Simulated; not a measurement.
A run for the program: R-CCSD(T)/aug-cc-pVDZ on CH2O (SMILES C=O) with ghost functions.

Input for the program:
```yaml
crystal:
  periodic: [false, false, false]
  atoms:
    - {symbol: C, position_ang: [0.00005717, 0.24875205, -0.40850760]}
    - {symbol: O, position_ang: [0.36276737, 1.05362827, 0.40490055]}
    - {symbol: H, position_ang: [-0.20543966, -0.80291431, -0.13468007]}
    - {symbol: H, position_ang: [-0.14662898, 0.51995228, -1.47122745]}
basis:
  gaussian:
    orbitals: aug-cc-pVDZ
    ghost_atoms:
      - {symbol: As, position_ang: [0.43929344, -0.77632436, 3.07042675]}
      - {symbol: H, position_ang: [1.78171543, -0.06269123, 3.13395236]}
      - {symbol: H, position_ang: [0.58435116, -1.31762323, 4.49193653]}
      - {symbol: H, position_ang: [-0.31719548, 0.45554379, 3.54540913]}
magnetization: {spin_polarized: false}
correlation: {method: ccsd_t, electrons: outside_noble_gas}
scf: {lower_state_search: off}
```

**Question.** What total energy does the run end on?

**Answer.** -114.2449 hartree (reference determinant -113.8857, T1 diagnostic 0.016).

**Question.** How many basis functions does it have, and what does it roughly cost on one machine?

**Answer.** 127 functions; very roughly 10 core-seconds.
